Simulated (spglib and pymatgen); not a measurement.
Film: H4IN, P4/nmm, origin choice 1 (No. 129), a = b = 6.1494 Å, c = 4.4137 Å, α = β = γ = 90.00°.

Substrate: Ge, Fd-3m, origin choice 1 (No. 227), a = b = c = 5.6749 Å, α = β = γ = 90.00°; face (111).

Problem. Find a small coincidence cell for low-index faces of H4IN on Ge (111), and its misfit.

Solution. This is not unique; one that fits is lattice matching after Zur and McGill, cells up to 250 Å², about 3 % in length and 1 % in angle, strain as put on the film; geometry alone, chemistry at the interface ignored.

```tsv
film face	film meshes	substrate meshes	area (Å²)	side 1 (Å)	side 2 (Å)	angle (°)	strain 1 (%)	strain 2 (%)
(001)	none	–	–	–	–	–	–	–
(100)	8	15	209.2	12.04	18.39	70.9	-2.1	-1.6
(110)	none	–	–	–	–	–	–	–
(101)	none	–	–	–	–	–	–	–
```

Ge: The structure is the DFT-relaxed one (GGA, GGA+U or r2SCAN) of Materials Project entry mp-32.

Structure: Materials Project mp-643062, relaxed with DFT. Worked out with spglib and pymatgen to 0.01 Å.
